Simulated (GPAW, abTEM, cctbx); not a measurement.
# (CuCl)2(CuBr)2: the scripts behind a bonding study

Short scripts, each with its output. The cell is a (CuCl)2(CuBr)2 superlattice along [001] of the zinc-blende type, started at the mean lattice constant and relaxed freely, with no substrate.

### 1. Build the all-electron density and subtract free atoms

```text
cell
1.0
     3.958933510    0.000000000    0.000000000
     0.000000000    3.958933510    0.000000000
     0.000000000    0.000000000   11.184548640
Br Cu Cl
2 4 2
Direct
0.500000000 0.000000000 0.367105570
0.000000000 0.500000000 0.632894430
0.000000000 0.000000000 0.767441210
0.500000000 0.500000000 0.000000000
0.000000000 0.000000000 0.232558790
0.500000000 0.500000000 0.500000000
0.500000000 0.000000000 0.883280700
0.000000000 0.500000000 0.116719300
```

```python
import numpy as np
from ase.io import read
from ase.units import Bohr
from gpaw import GPAW, PW, FermiDirac
from gpaw.calculator import GPAW as OldGPAW
from gpaw.mpi import serial_comm, world
from scipy.special import erfc
from scipy.spatial import cKDTree

atoms = read("cell.vasp")
atoms.calc = GPAW(mode=PW(450), xc="PBE", kpts={"size": (6, 6, 3), "gamma": True},
                 occupations=FermiDirac(0.05), maxiter=120, symmetry={"tolerance": 1e-5}, txt="scf.txt")
atoms.get_potential_energy()
rho = atoms.calc.get_all_electron_density(gridrefinement=2)
moments = atoms.get_magnetic_moments() if atoms.calc.get_number_of_spins() == 2 else np.zeros(len(atoms))
total = atoms.get_magnetic_moment() if moments.any() else 0.0
if world.rank == 0:
    free = OldGPAW(mode=PW(450), xc="PBE", txt=None, communicator=serial_comm)
    neutral = atoms.copy()
    neutral.set_initial_magnetic_moments(None)
    free.initialize(neutral)
    free.set_positions(neutral)
    drho = rho - free.get_all_electron_density(gridrefinement=2)
    # GPAW starts from confined atoms: exchange their smooth part for that of the datasets' free atoms
    h = np.stack(np.meshgrid(*[np.fft.fftfreq(n, 1 / n) for n in drho.shape], indexing="ij"), -1)
    gabs = np.linalg.norm(h @ atoms.cell.reciprocal(), axis=-1)
    tails = np.fft.fftn(free.get_pseudo_density(gridrefinement=2))
    g, form, v0 = np.linspace(0, gabs.max(), 1500), {}, 0
    for e in set(atoms.symbols):
        idx = atoms.symbols.search(e)
        d = free.setups[idx[0]].data
        r, w = d.rgd.r_g * Bohr, d.rgd.r_g**2 * d.rgd.dr_g
        j0 = np.sinc(2 * g[:, None] * r)
        smooth = sum(f * p**2 for f, p in zip(d.f_j, d.phit_jg)) + np.sqrt(4 * np.pi) * d.nct_g
        full = sum(f * p**2 for f, p in zip(d.f_j, d.phi_jg)) + np.sqrt(4 * np.pi) * d.nc_g
        phase = sum(np.exp(-2j * np.pi * h @ s) for s in atoms.get_scaled_positions()[idx])
        tails -= np.interp(gabs, g, j0 @ (smooth * w)) * phase * drho.size / atoms.get_volume()
        form[e] = j0 @ (full * w)
        v0 += 2 * np.pi / 3 * 14.3996 * (full * w * r**2).sum() * len(idx)  # V A^3
    tails *= 0.5 * erfc((gabs - 1.8) / 0.25)  # the tails differ at long wavelengths alone
    drho += np.fft.ifftn(tails).real  # crystal minus superposed spherical free atoms
    np.save("drho.npy", drho)
    dv = atoms.get_volume() / drho.size
    print("grid", drho.shape, " electrons %.3f" % (rho.sum() * dv), " moved by bonding %.3f e" % (abs(drho).sum() * dv / 2))
    pts = np.indices(drho.shape).reshape(3, -1).T / drho.shape @ atoms.cell
    shifts = (np.indices((3, 3, 3)).reshape(3, -1).T - 1) @ atoms.cell
    images = (atoms.positions[None] + shifts[:, None]).reshape(-1, 3)
    dist, idx = cKDTree(images).query(pts, k=4)
    out = drho.ravel()[dist[:, 0] > 0.5]
    print("deformation density beyond 0.5 A of the nuclei: max %.3f, min %.3f e/A^3" % (out.max(), out.min()))
    tie = dist < dist[:, :1] + 1e-4
    q = -np.bincount((idx % len(atoms))[tie], (drho.ravel()[:, None] / tie.sum(1, keepdims=True) * tie)[tie], len(atoms)) * dv
    print("atom        x       y       z   Voronoi charge  moment")
    for a, s, c, m in zip(atoms, atoms.get_scaled_positions(), q, moments):
        print("%-2s%-3d %7.4f %7.4f %7.4f %10.3f %10.2f" % (a.symbol, a.index + 1, *s, c, m))
    np.savez("free.npz", g=g, **form)
    print("mean inner potential of superposed free atoms %.3f V" % (v0 / atoms.get_volume()))
    print("total magnetic moment %.3f muB" % total)
```

```console
$ OMP_NUM_THREADS=1 mpirun -n 4 gpaw python run.py > gpaw.log
```

```text
grid (40, 40, 112)  electrons 220.000  moved by bonding 1.000 e
deformation density beyond 0.5 A of the nuclei: max 0.092, min -0.079 e/A^3
atom        x       y       z   Voronoi charge  moment
Br1    0.5000  0.0000  0.3671     -0.095       0.00
Br2    0.0000  0.5000  0.6329     -0.095       0.00
Cu3    0.0000  0.0000  0.7674      0.121       0.00
Cu4    0.5000  0.5000  0.0000      0.144       0.00
Cu5    0.0000  0.0000  0.2326      0.121       0.00
Cu6    0.5000  0.5000  0.5000      0.091       0.00
Cl7    0.5000  0.0000  0.8833     -0.144       0.00
Cl8    0.0000  0.5000  0.1167     -0.144       0.00
mean inner potential of superposed free atoms 12.631 V
total magnetic moment 0.000 muB
```

Time: 18 s on 4 cores of Arm Neoverse V2 (shared host), peak memory 0.9 GiB.

### 2. Fourier-transform the difference

```python
from cctbx import adptbx, crystal, miller, xray
from cctbx.eltbx import tiny_pse
import numpy as np

cs = crystal.symmetry(unit_cell=(3.9589, 3.9589, 11.1845, 90, 90, 90), space_group_symbol='Hall: P -4 -2')  # P-4m2
atoms = [  # label, site, U (iso, or U11 U22 U33 U12 U13 U23 in A^2), occupancy
    ("Br1", (0.5, 0, 0.36711), 0.0000, 1),
    ("Cu1", (0, 0, 0.76744), 0.0000, 1),
    ("Cu2", (0.5, 0.5, 0), 0.0000, 1),
    ("Cu3", (0.5, 0.5, 0.5), 0.0000, 1),
    ("Cl1", (0.5, 0, 0.88328), 0.0000, 1),
]
xs = xray.structure(crystal_symmetry=cs)
for label, site, u, occ in atoms:
    u = adptbx.u_cif_as_u_star(cs.unit_cell(), u) if isinstance(u, tuple) else u
    xs.add_scatterer(xray.scatterer(label, site=site, u=u, occupancy=occ))
xs.scattering_type_registry(table="wk1995")
drho = np.load("drho.npy")
T = np.array([[1, 0, 0], [0, 1, 0], [0, 0, 1]])  # conventional axes in terms of the primitive ones
dF = np.fft.ifftn(drho) * 175.29716  # electrons a conventional cell, indexed by primitive hkl
ms = miller.build_set(cs, anomalous_flag=False, d_min=0.9).sort("resolution")
iam = ms.structure_factors_from_scatterers(xs, algorithm="direct").f_calc()
p1 = xs.expand_to_p1()
z = np.array([tiny_pse.table(sc.scattering_type).atomic_number() for sc in p1.scatterers()])
x = np.array(p1.sites_frac())
free = np.load("free.npz")
print("static structure factors of the conventional cell: F in electrons, V (Mott-Bethe) in volts")
print("   h  k  l      d  |F| table  |F| free   |F| DFT   change   |V| free  |V| DFT  change %")
for h, d, table in list(zip(ms.indices(), ms.d_spacings().data(), iam.data()))[:16]:
    df = dF[tuple(np.rint(np.linalg.solve(T, h)).astype(int))]
    phase = np.exp(2j * np.pi * x @ h)
    f = sum(np.interp(1 / d, free["g"], free[sc.scattering_type]) * p for sc, p in zip(p1.scatterers(), phase))
    fz = (z * phase).sum()
    c = 14.3996 * d * d / (np.pi * cs.unit_cell().volume())
    v0, v1 = abs(fz - f) * c, abs(fz - f - df) * c
    print("%4d%3d%3d %7.4f %9.3f %9.3f %9.3f %8.3f %9.3f %8.3f %8s" % (h + (d, abs(table), abs(f), abs(f + df), abs(f + df) - abs(f), v0, v1, "%.1f" % (100 * (v1 / v0 - 1)) if v0 > 0.02 else "-")))
```

```console
$ python run.py
```

```text
static structure factors of the conventional cell: F in electrons, V (Mott-Bethe) in volts
   h  k  l      d  |F| table  |F| free   |F| DFT   change   |V| free  |V| DFT  change %
   0  0  1 11.1845    15.298    15.299    15.304    0.005     0.271    0.256     -5.8
   0  0  2  5.5923     1.973     1.974     1.975    0.000     0.030    0.029     -1.2
   1  0  0  3.9589     0.000     0.000     0.000    0.000     0.000    0.000        -
   1  0  1  3.7320    27.438    27.438    27.411   -0.028     0.868    0.878      1.2
   0  0  3  3.7282    16.259    16.311    16.362    0.051     0.449    0.431     -4.1
   1  0  2  3.2312   131.665   131.399   131.521    0.123     6.325    6.281     -0.7
   1  1  0  2.7994    14.535    13.967    13.542   -0.425     0.403    0.316    -21.6
   0  0  4  2.7961    11.611    11.067    10.664   -0.403     0.500    0.417    -16.5
   1  1  1  2.7156    24.945    24.922    24.845   -0.077     0.606    0.621      2.4
   1  0  3  2.7141    20.720    20.657    20.567   -0.090     0.630    0.642      1.8
   1  1  2  2.5032     4.129     4.122     4.110   -0.012     0.109    0.111      1.8
   1  0  4  2.2839     7.293     7.275     7.251   -0.023     0.203    0.206      1.6
   1  1  3  2.2386    44.304    44.202    44.113   -0.089     1.415    1.426      0.8
   0  0  5  2.2369    31.405    31.218    31.131   -0.088     0.709    0.720      1.6
   2  0  0  1.9795   158.668   158.061   157.768   -0.294     6.346    6.376      0.5
   1  1  4  1.9783   153.088   152.511   152.230   -0.281     6.130    6.159      0.5
```

Time: 0.24 s on 1 core of Arm Neoverse V2 (shared host), peak memory 0.08 GiB.

### 3. Propagate a plane wave with and without the bonding term

```python
import abtem
import numpy as np
from ase.build import make_supercell
from ase.io import read

abtem.config.set({"dask.lazy": False, "fft": "fftw", "diagnostics.progress_bar": False})
M = [[0, 1, 0], [0, 0, 1], [1, 0, 0]]  # rows: x, y and beam direction in the primitive cell's axes
unit = make_supercell(read("cell.vasp"), M)
unit.set_cell(list(unit.cell.lengths()) + [90, 90, 90], scale_atoms=True)
unit.positions[:, 2] += 0.4949  # keeps atomic planes off the slice boundaries
unit.wrap()
slab = unit * (1, 1, 156)
print(slab.get_chemical_formula(), "| box %.2f x %.2f x %.2f A" % tuple(slab.cell.lengths()))

# change of the potential by bonding, from the DFT deformation density (Poisson's equation term by term)
drho = np.load("drho.npy")
prim = read("cell.vasp")
h = np.stack(np.meshgrid(*[np.fft.fftfreq(n, 1 / n) for n in drho.shape], indexing="ij"), -1).reshape(-1, 3).astype(int)
g2 = ((h @ prim.cell.reciprocal()) ** 2).sum(1)
keep = (g2 > 0) & (g2 < 2.5**2)
shape = (114, 320, 24)
vg = np.zeros(shape, complex)
hm = h[keep] @ np.array(M).T
move = np.exp(-2j * np.pi * hm[:, 2] * (0.4949 / unit.cell[2, 2] - 0.5 / shape[2]))  # the same shift, sampled at mid-points
vg[tuple(hm.T % np.array(shape)[:, None])] = -14.3996 / np.pi * (np.fft.fftn(drho).ravel() / drho.size)[keep] / g2[keep] * move
dV = np.fft.ifftn(vg).real * vg.size
dV = dV.reshape(114, 320, 4, 6).mean(3) * unit.cell[2, 2] / 4  # V A, projected in each slice
dV = np.tile(dV.transpose(2, 0, 1), (156, 1, 1))


def build(atoms):
    p = abtem.Potential(atoms, gpts=(114, 320), slice_thickness=[slab.cell[2, 2] / 624] * 624,
                        parametrization="lobato", projection="infinite", exit_planes=52).build()
    p.array[:] += BONDING * dV
    return p


def potentials():
    yield build(slab)  # atoms at rest


for label, BONDING in (("IAM", 0.0), ("DFT", 1.0)):
    print("=====", label)
    potential = build(slab)
    print("grid", potential.gpts, "slices", potential.num_slices)
    thickness = potential.exit_thicknesses
    wave = abtem.PlaneWave(energy=300000)
    dp = np.mean([wave.multislice(p).diffraction_patterns(max_angle="valid").array for p in potentials()], axis=0)
    hkl = [(0, 0, 0), (0, 0, 1), (0, 0, 2), (0, 1, 0), (0, 1, 1), (0, 0, 3), (0, 1, 2)]
    nx, ny = dp.shape[-2:]
    print("intensity of each beam, fraction of the incident wave")
    print("  t (A)" + "".join("%9s" % " ".join(map(str, h)) for h in hkl) + "  diffuse    total")
    grid = np.zeros((nx, ny), bool)
    grid[nx // 2 % 1::1, ny // 2 % 1::1] = True
    for t, a in list(zip(thickness, dp))[1:]:
        idx = [np.rint(np.array(M) @ np.linalg.solve([[1, 0, 0], [0, 1, 0], [0, 0, 1]], h)).astype(int) for h in hkl]
        print("%7.1f" % t + "".join("%9.5f" % a[nx // 2 + i[0] * 1, ny // 2 + i[1] * 1] for i in idx) + "%9.4f%9.4f" % (a[~grid].sum(), a.sum()))
```

```console
$ python run.py
```

```text
Br312Cl312Cu624 | box 3.96 x 11.18 x 617.59 A
===== IAM
grid (114, 320) slices 624
intensity of each beam, fraction of the incident wave
  t (A)    0 0 0    0 0 1    0 0 2    0 1 0    0 1 1    0 0 3    0 1 2  diffuse    total
   51.5  0.59701  0.00080  0.00001  0.00000  0.00087  0.00061  0.01951   0.0000   0.9965
  102.9  0.62178  0.00808  0.00013  0.00000  0.00509  0.00544  0.00262   0.0000   0.9904
  154.4  0.63978  0.00901  0.00016  0.00000  0.00365  0.00239  0.02437   0.0000   0.9877
  205.9  0.65140  0.01102  0.00015  0.00000  0.00345  0.00404  0.01278   0.0000   0.9845
  257.3  0.70237  0.00468  0.00003  0.00000  0.00041  0.00050  0.00077   0.0000   0.9830
  308.8  0.58836  0.01028  0.00024  0.00002  0.00683  0.00458  0.01170   0.0000   0.9814
  360.3  0.42159  0.02559  0.00023  0.00004  0.00956  0.00584  0.01180   0.0000   0.9791
  411.7  0.66621  0.03999  0.00042  0.00004  0.01260  0.00490  0.00048   0.0000   0.9780
  463.2  0.54722  0.03298  0.00044  0.00009  0.00348  0.00031  0.00223   0.0000   0.9757
  514.7  0.51692  0.02611  0.00003  0.00003  0.01114  0.00149  0.00166   0.0000   0.9720
  566.1  0.43208  0.04739  0.00040  0.00008  0.01585  0.00137  0.00594   0.0000   0.9703
  617.6  0.39607  0.07720  0.00046  0.00003  0.02245  0.00492  0.00380   0.0000   0.9676
===== DFT
grid (114, 320) slices 624
intensity of each beam, fraction of the incident wave
  t (A)    0 0 0    0 0 1    0 0 2    0 1 0    0 1 1    0 0 3    0 1 2  diffuse    total
   51.5  0.59767  0.00082  0.00001  0.00000  0.00086  0.00062  0.01956   0.0000   0.9965
  102.9  0.62590  0.00800  0.00013  0.00000  0.00512  0.00531  0.00276   0.0000   0.9904
  154.4  0.63606  0.00871  0.00016  0.00000  0.00372  0.00227  0.02637   0.0000   0.9878
  205.9  0.65297  0.01064  0.00014  0.00000  0.00359  0.00401  0.01445   0.0000   0.9845
  257.3  0.71622  0.00448  0.00003  0.00000  0.00049  0.00048  0.00078   0.0000   0.9830
  308.8  0.59636  0.00912  0.00021  0.00002  0.00663  0.00443  0.01205   0.0000   0.9814
  360.3  0.43035  0.02335  0.00020  0.00003  0.00969  0.00536  0.01242   0.0000   0.9792
  411.7  0.66998  0.03725  0.00041  0.00004  0.01286  0.00425  0.00150   0.0000   0.9781
  463.2  0.55493  0.03119  0.00041  0.00009  0.00363  0.00027  0.00344   0.0000   0.9758
  514.7  0.55018  0.02264  0.00001  0.00003  0.01049  0.00087  0.00142   0.0000   0.9722
  566.1  0.44902  0.04107  0.00033  0.00009  0.01502  0.00100  0.00780   0.0000   0.9705
  617.6  0.40639  0.06858  0.00034  0.00003  0.02281  0.00415  0.00401   0.0000   0.9677
```

Time: 12 s.

[Outputs are excerpts: Python notices, other lines and further rows are left out; steps that failed or that the build refused (PBEsol, TPSS) are not shown.]

[Logs are printed without paths, hosts, clocks, repeated set-up lines and the standing remarks that a program may print on its own settings, such as how far it seeks lower states.]
